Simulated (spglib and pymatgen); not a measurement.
# Pr(NiGe)₂ structure problem

The cell below is in an arbitrary setting: basis, origin, orientation and order of atoms are not standard.

```
Pr(NiGe)2
1.0
   -2.06352    -5.25777     1.56984
    2.26609    -4.79505    -2.13511
    0.87848    -2.71531     3.00645
Ge Ni Pr
2 2 1
Direct
  0.58364   0.42852   0.62868
  0.85262   0.89056   0.62868
  0.96813   0.65954   0.12868
  0.46813   0.65954   0.12868
  0.21813   0.15954   0.62868
```

**Question.** Find the space group, the conventional cell and the occupied Wyckoff positions.

**Answer.** Tetragonal, point group 4/mmm, Pearson symbol tI10; the primitive cell holds 5 atoms. Sites, in one of the equivalent choices of origin:

Space group I4/mmm (No. 139); a = b = 4.1453 Å, c = 9.8173 Å, α = β = γ = 90.00°

```
atom  site  symmetry       x       y       z
----  ----  --------  ------  ------  ------
Pr      2a     4/mmm  0.0000  0.0000  0.0000
Ni      4d      -4m2  0.0000  0.5000  0.2500
Ge      4e       4mm  0.0000  0.0000  0.3655
```

The structure is the DFT-relaxed one (GGA, GGA+U or r2SCAN) of Materials Project entry mp-5819. Worked out with spglib and pymatgen to 0.01 Å.
